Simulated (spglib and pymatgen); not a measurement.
An unreduced description of a crystal follows.

```cif
data_Ga4Rh4Sr2
_chemical_formula_sum 'Ga4 Rh4 Sr2'
_space_group_name_H-M_alt 'P 1'
_space_group_IT_number 1
_cell_length_a 13.40083
_cell_length_b 14.68208
_cell_length_c 7.29980
_cell_angle_alpha 40.580
_cell_angle_beta 23.380
_cell_angle_gamma 24.114
loop_
_space_group_symop_operation_xyz
  'x, y, z'
loop_
_atom_site_label
_atom_site_type_symbol
_atom_site_fract_x
_atom_site_fract_y
_atom_site_fract_z
_atom_site_occupancy
Ga1 Ga 0.93105 0.82291 0.79806 1
Ga2 Ga 0.01369 0.10115 0.07630 1
Ga3 Ga 0.26369 0.60115 0.07630 1
Ga4 Ga 0.18105 0.32291 0.79806 1
Rh1 Rh 0.83913 0.96203 0.43718 1
Rh2 Rh 0.60561 0.96203 0.43718 1
Rh3 Rh 0.35561 0.46203 0.43718 1
Rh4 Rh 0.58913 0.46203 0.43718 1
Sr1 Sr 0.22237 0.96203 0.43718 1
Sr2 Sr 0.97237 0.46203 0.43718 1
```

Reduce this cell to its standard setting and name the space group.

Orthorhombic, point group mmm, Pearson symbol oF40; the primitive cell holds 10 atoms. Sites, in one of the equivalent choices of origin:

Space group Fddd, origin choice 1 (No. 70); a = 5.7936 Å, b = 10.5052 Å, c = 13.4008 Å, α = 90.00°, β = 90.00°, γ = 90.00°

```
atom  site  symmetry       x       y       z
----  ----  --------  ------  ------  ------
Sr      8b       222  0.5000  0.5000  0.5000
Ga     16f       .2.  0.0000  0.1804  0.0000
Rh     16g       ..2  0.0000  0.0000  0.1168
```

Structure: Materials Project mp-1078231, relaxed with DFT. By spglib and pymatgen, symprec 0.01 Å.
